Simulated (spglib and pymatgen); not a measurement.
Film: Ba(CdAs)2, P-3m1 (No. 164), a = b = 4.5605 Å, c = 7.7563 Å, α = β = 90.00°, γ = 120.00°.

Substrate: CaF2, Fm-3m (No. 225), a = b = c = 5.5160 Å, α = β = γ = 90.00°; face (110).

Problem. Find a small coincidence cell for low-index faces of Ba(CdAs)2 on CaF2 (110), and its misfit.

Solution. One answer among several that fit: lattice matching after Zur and McGill, cells up to 250 Å², about 3 % in length and 1 % in angle, strain as put on the film; geometry alone, chemistry at the interface ignored.

```json
[
 {"film face": "(001)", "film meshes": "12", "substrate meshes": "10", "area (Å²)": "215.2", "side 1 (Å)": "7.80", "side 2 (Å)": "27.58", "angle (°)": "90.0", "strain 1 (%)": "-1.2", "strain 2 (%)": "+0.8"},
 {"film face": "(100)", "film meshes": "5", "substrate meshes": "8", "area (Å²)": "172.1", "side 1 (Å)": "11.70", "side 2 (Å)": "15.60", "angle (°)": "70.5", "strain 1 (%)": "-2.3", "strain 2 (%)": "-0.8"},
 {"film face": "(110)", "film meshes": "none", "substrate meshes": "–", "area (Å²)": "–", "side 1 (Å)": "–", "side 2 (Å)": "–", "angle (°)": "–", "strain 1 (%)": "–", "strain 2 (%)": "–"},
 {"film face": "(012)", "film meshes": "none", "substrate meshes": "–", "area (Å²)": "–", "side 1 (Å)": "–", "side 2 (Å)": "–", "angle (°)": "–", "strain 1 (%)": "–", "strain 2 (%)": "–"}
]
```

CaF2: Structure: Materials Project mp-2741, relaxed with DFT.

Structure: Materials Project mp-8281, relaxed with DFT. By spglib and pymatgen, symprec 0.01 Å.
